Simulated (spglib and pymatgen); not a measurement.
Cs2ZnH4: one structure

An unreduced description of a crystal follows.

```yaml
crystal:
  lattice:
    - [-8.69596, -6.37469, 11.14103]
    - [-8.69596, -6.37469, 0.00000]
    - [0.00000, -6.37469, 11.14103]
  atoms:
    - { symbol: Cs, position: [0.83792, 0.00525, 0.32323] }
    - { symbol: Cs, position: [0.08234, 0.41003, 0.17403] }
    - { symbol: Cs, position: [0.66164, 0.00525, 0.99951] }
    - { symbol: Cs, position: [0.23040, 0.28729, 0.64871] }
    - { symbol: Cs, position: [0.47482, 0.69207, 0.49951] }
    - { symbol: Cs, position: [0.60766, 0.41003, 0.14871] }
    - { symbol: Cs, position: [0.65110, 0.69207, 0.82323] }
    - { symbol: Cs, position: [0.70508, 0.28729, 0.67403] }
    - { symbol: H, position: [0.26050, 0.69259, 0.21331] }
    - { symbol: H, position: [0.15518, 0.53603, 0.26071] }
    - { symbol: H, position: [0.28282, 0.53603, 0.63307] }
    - { symbol: H, position: [0.15089, 0.15776, 0.35775] }
    - { symbol: H, position: [0.44836, 0.00473, 0.71331] }
    - { symbol: H, position: [0.86438, 0.69259, 0.10943] }
    - { symbol: H, position: [0.45888, 0.73233, 0.76071] }
    - { symbol: H, position: [0.58652, 0.73233, 0.13307] }
    - { symbol: H, position: [0.02992, 0.16129, 0.18967] }
    - { symbol: H, position: [0.05224, 0.00473, 0.60943] }
    - { symbol: H, position: [0.04365, 0.15776, 0.96499] }
    - { symbol: H, position: [0.15756, 0.16129, 0.56203] }
    - { symbol: H, position: [0.72622, 0.96499, 0.68967] }
    - { symbol: H, position: [0.16185, 0.53956, 0.46499] }
    - { symbol: H, position: [0.26909, 0.53956, 0.85775] }
    - { symbol: H, position: [0.85386, 0.96499, 0.06203] }
    - { symbol: Zn, position: [0.23403, 0.01426, 0.41811] }
    - { symbol: Zn, position: [0.24751, 0.01426, 0.90463] }
    - { symbol: Zn, position: [0.07871, 0.68306, 0.40463] }
    - { symbol: Zn, position: [0.06523, 0.68306, 0.91811] }
```

Problem. Find the space group, the conventional cell and the occupied Wyckoff positions.

Solution. Orthorhombic, point group mmm, Pearson symbol oP28; the primitive cell holds 28 atoms. Sites, in one of the equivalent choices of origin:

Space group Pnma (No. 62); a = 8.6960 Å, b = 6.3747 Å, c = 11.1410 Å, α = 90.00°, β = 90.00°, γ = 90.00°

| atom | site | symmetry | x | y | z |
|---|---|---|---|---|---|
| Cs | 4c | .m. | 0.1619 | 0.2500 | 0.5934 |
| Cs | 4c | .m. | 0.4873 | 0.2500 | 0.3114 |
| Zn | 4c | .m. | 0.2433 | 0.2500 | 0.9156 |
| H | 8d | 1 | 0.1862 | 0.5355 | 0.3481 |
| H | 4c | .m. | 0.0519 | 0.2500 | 0.9061 |
| H | 4c | .m. | 0.3036 | 0.2500 | 0.0591 |

The structure is the DFT-relaxed one (GGA, GGA+U or r2SCAN) of Materials Project entry mp-1181768. Analysis: spglib and pymatgen, 0.01 Å.
